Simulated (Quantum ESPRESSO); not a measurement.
```
CELL_PARAMETERS angstrom
      0.00000     4.38369     4.38369
      4.38369     0.00000     4.38369
      4.38369     4.38369     0.00000
ATOMIC_POSITIONS crystal
  Na 0.00000 0.00000 0.00000
  In 0.50000 0.50000 0.50000
  H  0.18221 0.18221 0.45337
  H  0.81779 0.81779 0.54663
  H  0.81779 0.54663 0.81779
  H  0.18221 0.45337 0.18221
  H  0.18221 0.18221 0.18221
  H  0.81779 0.81779 0.81779
  H  0.54663 0.81779 0.81779
  H  0.45337 0.18221 0.18221
  N  0.25000 0.25000 0.25000
  N  0.75000 0.75000 0.75000
  F  0.25826 0.25826 0.74174
  F  0.74174 0.74174 0.25826
  F  0.74174 0.25826 0.25826
  F  0.25826 0.74174 0.74174
  F  0.25826 0.74174 0.25826
  F  0.74174 0.25826 0.74174
```
The geometry is a computed Materials Project entry, not a measured one. It is NaInH8(NF3)2 in Fm-3m; whether this form has been observed was not checked. Stability against distortions was not tested.

A lattice sum over point charges, one formal value an element (Na +1, In +3, H +1, N -3, F -1), with no Sternheimer factor, costs far less than a self-consistent run. Taken along the main axis of each site's self-consistent tensor, it gives:

```csv
site,"V along that axis, point charges (a.u.)"
"H (atoms 3, 4, 5, 6, 7, 8, …)",-0.723
"F (atoms 13, 14, 15, 16, 17, 18)",0.087
```

Problem. How do the values of PBE PAW (JTH datasets; density from pw.x of a modified build of Quantum ESPRESSO, gradients reconstructed from it by a script) compare?

Solution. 
```json
[
 {"site": "H", "Vzz, PAW (a.u.)": "0.316", "PAW over point charges": "-0.4"},
 {"site": "F", "Vzz, PAW (a.u.)": "0.840", "PAW over point charges": "9.7"}
]
```
Along that axis the sign differs on H.  Cores are frozen. Against all-electron runs on small test molecules, this scheme's |Vzz| missed by −3 to +1 % on H, −6 to +4 % (−29 % in KF) on F.
